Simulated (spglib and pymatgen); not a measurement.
Space group Fd-3m, origin choice 1 (No. 227); a = b = c = 6.327 Å, α = β = γ = 90.00°

```json
[
 {"atom": "Li", "site": "8a", "symmetry": "-43m", "x": "0.0000", "y": "0.0000", "z": "0.0000"},
 {"atom": "Al", "site": "8b", "symmetry": "-43m", "x": "0.5000", "y": "0.5000", "z": "0.5000"}
]
```

Problem. Expand the sites to the full conventional cell.

Solution. 16 atoms, in fractional coordinates:

```tsv
atom	x	y	z
Li	0.0000	0.0000	0.0000
Li	0.0000	0.5000	0.5000
Li	0.2500	0.2500	0.2500
Li	0.2500	0.7500	0.7500
Li	0.5000	0.0000	0.5000
Li	0.5000	0.5000	0.0000
Li	0.7500	0.2500	0.7500
Li	0.7500	0.7500	0.2500
Al	0.0000	0.0000	0.5000
Al	0.0000	0.5000	0.0000
Al	0.2500	0.2500	0.7500
Al	0.2500	0.7500	0.2500
Al	0.5000	0.0000	0.0000
Al	0.5000	0.5000	0.5000
Al	0.7500	0.2500	0.2500
Al	0.7500	0.7500	0.7500
```

The structure is the DFT-relaxed one (GGA, GGA+U or r2SCAN) of Materials Project entry mp-1067. By spglib and pymatgen, symprec 0.01 Å.
